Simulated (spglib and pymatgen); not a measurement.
This cell was written in a non-standard basis with a shifted origin.

```yaml
crystal:
  lattice:
    - [-6.24220, -5.34313, -1.55141]
    - [-3.23371, -6.83678, -0.43139]
    - [-2.11944, 8.98680, 6.48468]
  atoms:
    - { symbol: Ce, position: [0.77488, 0.38033, 0.75577] }
    - { symbol: Ce, position: [0.27488, 0.54389, 0.25577] }
    - { symbol: Ce, position: [0.93844, 0.55321, 0.59221] }
    - { symbol: Ce, position: [0.43844, 0.71677, 0.09221] }
    - { symbol: Mg, position: [0.60666, 0.04855, 0.42399] }
    - { symbol: Mg, position: [0.10666, 0.54855, 0.92399] }
    - { symbol: Ni, position: [0.97844, 0.43321, 0.05221] }
    - { symbol: Ni, position: [0.47844, 0.67677, 0.55221] }
    - { symbol: Ni, position: [0.23488, 0.66389, 0.79577] }
    - { symbol: Ni, position: [0.73488, 0.42033, 0.29577] }
```

Question: Determine the space group and list the independent atoms.

Answer: Tetragonal, point group 4/mmm, Pearson symbol tP10; the primitive cell holds 10 atoms. Sites, in one of the equivalent choices of origin:

Space group P4/mbm (No. 127); a = b = 7.5753 Å, c = 3.5407 Å, α = β = γ = 90.00°

| atom | site | symmetry | x | y | z |
|---|---|---|---|---|---|
| Ce | 4h | m.2m | 0.3318 | 0.1682 | 0.5000 |
| Mg | 2a | 4/m.. | 0.0000 | 0.0000 | 0.0000 |
| Ni | 4g | m.2m | 0.1282 | 0.3718 | 0.0000 |

Coordinates from mp-19910 of the Materials Project (computed, not measured). Analysis: spglib and pymatgen, 0.01 Å.
